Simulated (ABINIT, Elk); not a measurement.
An ABINIT input for a self-consistent single point of Na₃Ca (P1, 4 atoms in the cell) (DFT, LDA (PW92), plane waves, norm-conserving pseudopotentials (PseudoDojo nc-sr-04 LDA standard)):

```
# Na3Ca, PseudoDojo nc-sr-04 LDA standard
pp_dirpath "./"
pseudos "Na.upf, Ca.upf"
acell 3*1.0
rprim
         9.9164077588    0.0000000000    0.0000000000
         0.0000000000    9.9164077588    0.0000000000
         0.0000000000    0.0000000000    9.9164077588
natom 4
ntypat 2
znucl 11 20
typat 1 1 1 2
xred
         0.0045150000    0.4975080000    0.4993580000
         0.4993830000    0.0042050000    0.5043740000
         0.4966280000    0.4966720000    0.9944410000
         0.9994740000    0.0016150000    0.0018260000
ecut 44
occopt 7
tsmear 0.272 eV
nband 25
kptopt 1
ngkpt 4 4 4
nshiftk 1
shiftk 0 0 0
nstep 60
toldfe 1.0e-09
prtwf 0
prtden 0
prtvol 1
enunit 1
```

### Question
Write the same calculation as an input for Elk.

### Answer
This is the input that was run; spellings and numerical settings could be chosen otherwise.

```
tasks
  0

stype
  0

swidth
  0.00999582

maxscl
  100

avec
    9.9164077588    0.0000000000    0.0000000000
    0.0000000000    9.9164077588    0.0000000000
    0.0000000000    0.0000000000    9.9164077588

atoms
  2
  'Na.in'
  3
  0.0045150000  0.4975080000  0.4993580000    0.0 0.0 0.0
  0.4993830000  0.0042050000  0.5043740000    0.0 0.0 0.0
  0.4966280000  0.4966720000  -0.0055590000    0.0 0.0 0.0
  'Ca.in'
  1
  -0.0005260000  0.0016150000  0.0018260000    0.0 0.0 0.0

ngridk
  4 4 4
```

Basis settings and potentials, where a program has them, do not carry over. This input uses DFT, LDA (PW92), all-electron FP-LAPW, Elk's shipped species files, default APW+lo basis. LDA parametrisations can differ slightly between programs.

The starting cell comes from a database of computed structures (which also holds hypothetical and non-ambient phases and stackings), without a prior relaxation at this level. Its atoms were displaced at random from the sites of space group no. 221. For this run, on top of that: lattice scaled by 0.98.
